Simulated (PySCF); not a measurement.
Gas-phase reaction: SnI₄ + 2 Br₂ = SnBr₄ + 2 I₂

Computed with PySCF and rigid-rotor harmonic-oscillator thermochemistry at 1 bar. † marks an energy on the PBE0/def2-TZVP geometry and frequencies; other levels use their own. CCSD(T) freezes the core. All species are closed-shell singlets. I, Sn: scalar-relativistic def2 core potential, no spin-orbit coupling. Br: all electrons, no relativistic terms. CCSD(T) isn't extrapolated to the basis-set limit.

```csv
level,"ΔH°(298 K), kJ"
CCSD(T)/def2-SVP†,-143
M06-2X/def2-TZVP†,-153
PBE/def2-SVP,(withheld)
PBE0/def2-QZVP†,(withheld)
PBE0/def2-SVP†,-131
r2SCAN/def2-TZVP†,(withheld)
LDA/def2-TZVP†,-132
ωB97X-V/def2-TZVP†,(withheld)
```

Problem. Some entries are withheld; supply them.

Solution. 
- PBE/def2-SVP, ΔH°(298 K), kJ: -124
- PBE0/def2-QZVP†, ΔH°(298 K), kJ: -144
- r2SCAN/def2-TZVP†, ΔH°(298 K), kJ: -149
- ωB97X-V/def2-TZVP†, ΔH°(298 K), kJ: -150
